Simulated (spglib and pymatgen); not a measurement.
A powder of Y2NiRu3 is trigonal.

Simulated powder pattern, Cu Kα, λ = 1.54184 Å (kinematic, ideal powder, no thermal factors, no anomalous dispersion; the 18 strongest lines at most, above 1 %, up to 2θ = 90°):

```
2θ (°)  I/Imax (%)
------  ----------
20.48           18
33.96           46
34.38           19
39.99           56
40.35          100
40.53           81
41.66           23
42.35           73
49.10           12
61.31           16
64.98           18
65.36           25
65.62           22
71.48           32
72.46           30
86.13           12
86.29          9.8
87.22           16
```

Q: Assign Miller indices and find the cell.

A: Centring R, a = 5.2174 Å, b = 5.2174 Å, c = 13.0089 Å, α = 90.00°, β = 90.00°, γ = 120.00°. Lines: 20.48° (0003), 33.96° (1 0 -1 4), 34.38° (1 1 -2 0), 39.99° (0 1 -1 5), 40.35° (1 1 -2 3), 40.53° (0 2 -2 1), 41.66° (0006), 42.35° (2 0 -2 2), 49.10° (0 2 -2 4), 61.31° (2 1 -3 4), 64.98° (0 2 -2 7), 65.36° (1 2 -3 5), 65.62° (3 0 -3 3)+(0 3 -3 3), 71.48° (2 0 -2 8), 72.46° (2 2 -4 0), 86.13° (3 1 -4 5), 86.29° (0 2 -2 10), 87.22° (2 2 -4 6). The structure behind the pattern has space group R-3m, hexagonal axes (No. 166); the lines alone need not fix it.

Structure: Materials Project mp-1216057, relaxed with DFT. Worked out with spglib and pymatgen to 0.01 Å.
